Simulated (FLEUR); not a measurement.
Input and output of a self-consistent single point for HfS3 (P2_1/m, 8 atoms in the cell) (FLEUR).

Method of the run: LDA (Vosko-Wilk-Nusair), all-electron FLAPW (FLEUR), scalar-relativistic valence.

The change in words: lattice scaled by 0.98. Reference geometry:
```yaml
crystal:
  lattice:
    - [5.11399, 0.00000, 0.00000]
    - [0.00000, 3.58484, 0.00000]
    - [-1.20118, 0.00000, 9.05401]
  atoms:
    - { symbol: Hf, position: [0.28558, 0.75000, 0.65136] }
    - { symbol: Hf, position: [0.71442, 0.25000, 0.34864] }
    - { symbol: S, position: [0.87573, 0.75000, 0.17818] }
    - { symbol: S, position: [0.12427, 0.25000, 0.82182] }
    - { symbol: S, position: [0.23770, 0.25000, 0.44810] }
    - { symbol: S, position: [0.76230, 0.75000, 0.55190] }
    - { symbol: S, position: [0.52716, 0.25000, 0.82195] }
    - { symbol: S, position: [0.47284, 0.75000, 0.17805] }
```

Reference input (self-consistent single point, DFT, LDA (Vosko-Wilk-Nusair), all-electron FLAPW (FLEUR), scalar-relativistic valence): Kmax = 4.4 1/bohr; GmaxXC = 13.2 1/bohr; xcFunctional = vwn; jspins = 1; l_soc = F; mode = hist; fermiSmearingEnergy = 0.0001 Htr; mesh (inpgen div1-3) = 4 5 2; inpgen gamma flag = true; Gmax = 13.2 1/bohr; numbands = 0; maxIterBroyd = 40. This run's input differs from it in these lines:

```diff
@@ -3,5 +3,5 @@
 &input film=f /
-5.1139870000 -0.0000000000 0.0000000000
--0.0000000000 3.5848440000 0.0000000000
--1.2011800000 0.0000000000 9.0540090000
+5.0117070000 0.0000000000 0.0000000000
+0.0000000000 3.5131470000 -0.0000000000
+-1.1771560000 -0.0000000000 8.8729290000
 1.8897261246
@@ -50,5 +50,5 @@
          <bravaisMatrix>
-            <row-1>    9.6640348347647791     0.0000000000000000     0.0000000000000000</row-1>
-            <row-2>    0.0000000000000000     6.7743733594155620     0.0000000000000000</row-2>
-            <row-3>   -2.2699012263470277     0.0000000000000000    17.1095973396635230</row-3>
+            <row-1>    9.4707536467406932     0.0000000000000000     0.0000000000000000</row-1>
+            <row-2>    0.0000000000000000     6.6388856654601156     0.0000000000000000</row-2>
+            <row-3>   -2.2245024459296379     0.0000000000000000    16.7674057330209507</row-3>
          </bravaisMatrix>
```

Output, abridged:

```
 Iteration:     1   Distance:      10.67756240 me/bohr^3
 Iteration:     2   Distance:       9.66183741 me/bohr^3
 Iteration:     3   Distance:       4.53787565 me/bohr^3
 Iteration:     4   Distance:       2.15233085 me/bohr^3
 Iteration:     5   Distance:       1.77117803 me/bohr^3
   [... 12 lines left out ...]
 Iteration:    18   Distance:       0.00003562 me/bohr^3
 Iteration:    19   Distance:       0.00001303 me/bohr^3
 Iteration:    20   Distance:       0.00001035 me/bohr^3
 Iteration:    21   Distance:       0.00000257 me/bohr^3
 Reset of history
 Run finished successfully
 Stop message:
   Structural relaxation: new displacements generated

[file out, last iteration]
             iter=     22
[...]
          total density-effective poten   -5.5937644705E+04
          total charge density-energy d   -7.4854452577E+02
 Updated energy parameters for spin:           1
[...]
 fermi energy and band-weighting factors:
    0.623663    0.629122    0.637224

[...]
FERMIE:
          first approx. to ef    (T=0)  :   0.253026 htr   (energy of the highest occ. eigenvalue)
          number of occ. states  (T=0)  :        792
          first approx. to seigv (T=0)  : -20.953804 htr
          sum of weights of occ. states :  44.000000
          sum of semicore charge        :   0.000000 e
FERHIS:  Fermi-Energy by histogram:
          bandgap                     :   0.028428 htr
   [... lines left out ...]
          charge neutrality (T=0)     :   0.000000    (zero if the highest occ. eigenvalue is "entirely" occupied)
 Direct bandgap for spin            1 :    3.0503231595348346E-002  Htr
 ---->    free energy=                    -32566.1240077414 htr
   [... lines left out ...]
 TOTAL FORCE FOR ATOM TYPE=  2  X= -1.573   Y= -1.660   Z=  2.988
                       FX_TOT= 0.024425 FY_TOT= 0.000000 FZ_TOT=-0.006516
 TOTAL FORCE FOR ATOM TYPE=  3  X=  1.254   Y=  1.660   Z=  7.513
                       FX_TOT= 0.000084 FY_TOT= 0.000000 FZ_TOT=-0.009500
 TOTAL FORCE FOR ATOM TYPE=  4  X= -4.082   Y=  1.660   Z= -2.985
                       FX_TOT= 0.024334 FY_TOT= 0.000000 FZ_TOT= 0.007033
```

The run converged in 21 iterations. FLEUR gives forces in its relaxation mode, with a further iteration, so its stop message speaks of a relaxation. Against the reference run the free energy rises by 3.1 meV/atom and the gap on the mesh goes from 0.908 to 0.774 eV.

The starting cell comes from a database of computed structures (which also holds hypothetical and non-ambient phases and stackings), without a prior relaxation at this level. Its lattice was rescaled by a random factor within 2.5 % of one. For this run, on top of that: lattice scaled by 0.98. Spin-orbit coupling is off. Values depend on the basis (sphere radii, cutoffs, local orbitals), which need not be converged.

Cost on one core of a shared machine: roughly 8 min.
